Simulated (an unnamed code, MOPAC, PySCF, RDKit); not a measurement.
Complex: CHN (SMILES C#N) (first 3 atoms) with AsH3 (SMILES [AsH3]); geometry from B3LYP-D3(BJ)/def2-TZVP, rigid monomers moved along the line of their centres of mass till N2···As4 is 3.06 Å.
(charge 0, multiplicity 1):
```xyz
7

C      0.67961     0.21391    -0.39600
N      1.23491     0.01475     0.58634
H      0.16018     0.39958    -1.30912
As    -0.01412    -0.06220     3.38255
H      1.20877     0.84014     3.47066
H      0.84141    -1.31412     3.24765
H     -0.09380    -0.20594     4.90225
```

| level | interaction energy (meV) | minus MP2/CBS(aug-cc-pVDZ, aug-cc-pVTZ) + ΔCCSD(T)/aug-cc-pVDZ | cost |
|---|---|---|---|
| UFF | 54.5 | 84.6 | - |
| AM1 | -17.8 | 12.3 | - |
| HF/STO-3G (no counterpoise) | 25.7 | 55.8 | - |
| HF/6-31G* | 67.0 | 97.1 | - |
| HF/aug-cc-pVTZ | 70.0 | 100.1 | - |
| r2SCAN/def2-TZVPPD | -10.2 | 19.9 | ×2 |
| r2SCAN-D3(BJ)/def2-TZVPPD | -25.4 | 4.7 | ×2 |
| PBE0/def2-TZVPPD | 5.4 | 35.5 | ×1 |
| wB97M-V/def2-TZVPPD | -30.6 | -0.6 | ×4 |
| MP2/6-31G* (no counterpoise) | -40.2 | -10.1 | - |
| MP2/aug-cc-pVTZ | -42.6 | -12.5 | ×3 |
| MP2/CBS(aug-cc-pVDZ, aug-cc-pVTZ) | -49.7 | -19.6 | - |
| CCSD/aug-cc-pVDZ | 6.8 | 36.9 | - |
| MP2/CBS(aug-cc-pVDZ, aug-cc-pVTZ) + ΔCCSD(T)/aug-cc-pVDZ | -30.1 | 0.0 | ×7 |

 The comparison column counts from a level with limits of its own.

The rows run from -49.7 (MP2/CBS(aug-cc-pVDZ, aug-cc-pVTZ)) to 70.0 meV (HF/aug-cc-pVTZ). The dispersion term adds -15.3 in r2SCAN-D3(BJ). The 3 functionals in def2-TZVPPD without D3 or D4 span 36.0, from wB97M-V to PBE0.

Monomers are frozen at their geometry in the pair; levels with a basis set take the counterpoise correction. Rows marked so take none. RDKit's UFF carries no charges.

Frozen-core correlation. Filled d and f shells under p-block atoms count as core. CBS: X⁻³ extrapolation of the correlation energy, Hartree–Fock from the larger set. Rows in 6-31G*, STO-3G carry no dispersion term and start afresh at each structure (6-31G* with six Cartesian d functions); the Pople sets are all-electron and without relativity. MP2/6-31G* freezes PySCF's default core, which leaves 3d correlated. The state reached by AM1 isn't checked.

Codes used: unnamed code (Gaussian orbitals); MOPAC for AM1 (differences of heats of formation); PySCF for 6-31G* rows, STO-3G rows, the dispersion terms; RDKit for the force fields. Values without a source in brackets are computed.

Costs are rough ratios of core time to PBE/def2-TZVPPD (about 9 s over the structures, on one shared machine); a dash marks a level with no comparable run of its own.

The unnamed code is a first-principles code.
